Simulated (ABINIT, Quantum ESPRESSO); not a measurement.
A Quantum ESPRESSO input for a self-consistent single point of MgGa5 (R32, 6 atoms in the cell) (DFT, PBEsol, plane waves, PseudoDojo standard norm-conserving (PBESOL) pseudopotentials):

```fortran
&control
   calculation = 'scf'
   prefix = 'MgGa5'
   outdir = './out'
   pseudo_dir = './'
   tprnfor = .true.
   tstress = .true.
/
&system
   ibrav = 5
   celldm(1) = 10.761240177
   celldm(4) = 0.58055172061
   nat = 6
   ntyp = 2
   ecutwfc = 85
   occupations = 'smearing'
   smearing = 'gauss'
   degauss = 0.0147
/
&electrons
   conv_thr = 1.0d-10
   mixing_beta = 0.3
/
ATOMIC_SPECIES
Mg    24.3050  Mg.upf
Ga    69.7230  Ga.upf
ATOMIC_POSITIONS crystal
Mg    0.500000000    0.500000000    0.500000000
Ga    0.000000000    0.662878000    0.337122000
Ga    0.337122000    0.000000000    0.662878000
Ga    0.662878000    0.337122000    0.000000000
Ga    0.842576000    0.842576000    0.842576000
Ga    0.157424000    0.157424000    0.157424000
K_POINTS automatic
5 5 5  0 0 0
```

Task: Write the same calculation as an input for ABINIT.

Result: This is the input that was run; spellings and numerical settings could be chosen otherwise.

```
# MgGa5, PseudoDojo nc-sr-04 PBEsol standard
pp_dirpath "./"
pseudos "Mg.upf, Ga.upf"
acell 5.6946030628 5.6946030628 5.6946030628 Angstrom
rprim
         0.4579564823    0.2644013390    0.8487448334
        -0.4579564823    0.2644013390    0.8487448334
         0.0000000000   -0.5288025560    0.8487448714
natom 6
ntypat 2
znucl 12 31
typat 1 2 2 2 2 2
xred
         0.5000000000    0.5000000000    0.5000000000
         0.0000000000    0.6628780000    0.3371220000
         0.3371220000    0.0000000000    0.6628780000
         0.6628780000    0.3371220000    0.0000000000
         0.8425760000    0.8425760000    0.8425760000
         0.1574240000    0.1574240000    0.1574240000
ecut 42
occopt 7
tsmear 0.2 eV
nband 48
kptopt 1
ngkpt 5 5 5
nshiftk 1
shiftk 0 0 0
nstep 60
tolvrs 1.0e-12
prtwf 0
prtden 0
enunit 1
```

Basis, cutoffs, solver keys and any potentials are the target program's own. This input uses DFT, PBEsol, plane waves, norm-conserving pseudopotentials (PseudoDojo nc-sr-04 PBEsol standard).

The starting cell comes from a database of computed structures (which also holds hypothetical and non-ambient phases and stackings), without a prior relaxation at this level. Its lattice was rescaled by a random factor within 2.5 % of one.
